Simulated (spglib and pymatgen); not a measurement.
**LaSb3Pd: a form to analyse**

An unreduced description of a crystal follows.

```
LaSb3Pd
1.0
  -13.13921     0.00000     0.00000
   13.13921     0.00000    12.55581
  -13.13921     6.41118    12.55581
La Pd Sb
8 8 24
Direct
  0.80803   0.92733   0.88990
  0.42663   0.42733   0.38990
  0.51433   0.15173   0.41550
  0.20563   0.37613   0.94110
  0.82423   0.87613   0.44110
  0.61793   0.15173   0.91550
  0.01433   0.65173   0.41550
  0.11793   0.65173   0.91550
  0.67963   0.81673   0.11690
  0.87983   0.31673   0.61690
  0.64703   0.08393   0.61690
  0.98523   0.71953   0.71410
  0.95263   0.98673   0.21410
  0.75243   0.48673   0.71410
  0.44683   0.58393   0.11690
  0.18543   0.21953   0.21410
  0.58393   0.65173   0.91550
  0.96333   0.53453   0.15390
  0.46833   0.57193   0.24530
  0.84153   0.65173   0.91550
  0.79073   0.15173   0.41550
  0.04833   0.15173   0.41550
  0.54833   0.65173   0.41550
  0.87183   0.41443   0.40280
  0.08393   0.15173   0.91550
  0.22093   0.79213   0.15390
  0.16393   0.23153   0.08570
  0.34473   0.07193   0.74530
  0.66893   0.26893   0.17710
  0.41693   0.51133   0.67710
  0.41133   0.01133   0.17710
  0.67453   0.76893   0.67710
  0.29073   0.65173   0.41550
  0.95773   0.03453   0.65390
  0.21533   0.29213   0.65390
  0.34153   0.15173   0.91550
  0.76043   0.38903   0.92820
  0.32103   0.88903   0.42820
  0.28753   0.73153   0.58570
  0.31123   0.91443   0.90280
```

Q: Determine the space group and list the independent atoms.

A: Orthorhombic, point group mmm, Pearson symbol oP40; the primitive cell holds 40 atoms. Sites, in one of the equivalent choices of origin:

Space group Pbcm (No. 57); a = 13.1392 Å, b = 6.4112 Å, c = 12.5558 Å, α = β = γ = 90.00°

```tsv
atom	site	symmetry	x	y	z
La	4d	..m	0.3093	0.2244	0.2500
La	4c	2..	0.6982	0.2500	0.0000
Sb	4d	..m	0.2197	0.7373	0.2500
Sb	4c	2..	0.0254	0.7500	0.0000
Sb	4d	..m	0.0618	0.0798	0.2500
Sb	4c	2..	0.2322	0.2500	0.0000
Sb	8e	1	0.4972	0.4884	0.1212
Pd	8e	1	0.1001	0.4514	0.1336
```

The structure is the DFT-relaxed one (GGA, GGA+U or r2SCAN) of Materials Project entry mp-1211524. Worked out with spglib and pymatgen to 0.01 Å.
